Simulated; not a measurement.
NaO+, multiplicity 3 (lowest of 2S+1 = 1, 3, 5 at CCSD(T)/def2-TZVPP on PBE0 minima; our sources give no spin for the ground state, which may be another), most abundant isotopes (15.9949 and 22.9898 u). Constants from fifth-degree fits in 1/R to seven points on the lowest solution found; no spin–orbit coupling, no relativity up to Kr; ω_e x_e and α_e move by some per cent with the fit.

Correlated levels freeze the inner cores; with def2 sets outer-core shells near the valence are correlated too.

Programs: an electronic-structure code. Values without a source in brackets are computed.

| level | r_e (Å) | ω_e (cm⁻¹) | ω_e x_e (cm⁻¹) | α_e (cm⁻¹) |
|---|---|---|---|---|
| PBE/def2-TZVPP | 2.5415 | 175.1 | 3.54 | 0.00781 |
| CCSD(T)/def2-QZVPP | 2.4841 | 184.9 | 4.30 | 0.00906 |

### Question
Derive the rotational constants, the centrifugal constant, the fundamental, the zero-point energy and the force constant.

### Answer

μ = 9.43241 u.
- PBE/def2-TZVPP: B_e = 16.8576/(μ r_e²) = 0.27670 cm⁻¹; B₀ = B_e − α_e/2 = 0.27280 cm⁻¹; D = 4B_e³/ω_e² = 2.76e-06 cm⁻¹; fundamental ω_e − 2ω_e x_e = 168 cm⁻¹; zero-point energy ω_e/2 − ω_e x_e/4 = 87 cm⁻¹; k = μ(2πcω_e)² = 17.0 N/m
- CCSD(T)/def2-QZVPP: B_e = 16.8576/(μ r_e²) = 0.28964 cm⁻¹; B₀ = B_e − α_e/2 = 0.28510 cm⁻¹; D = 4B_e³/ω_e² = 2.84e-06 cm⁻¹; fundamental ω_e − 2ω_e x_e = 176 cm⁻¹; zero-point energy ω_e/2 − ω_e x_e/4 = 91 cm⁻¹; k = μ(2πcω_e)² = 19.0 N/m
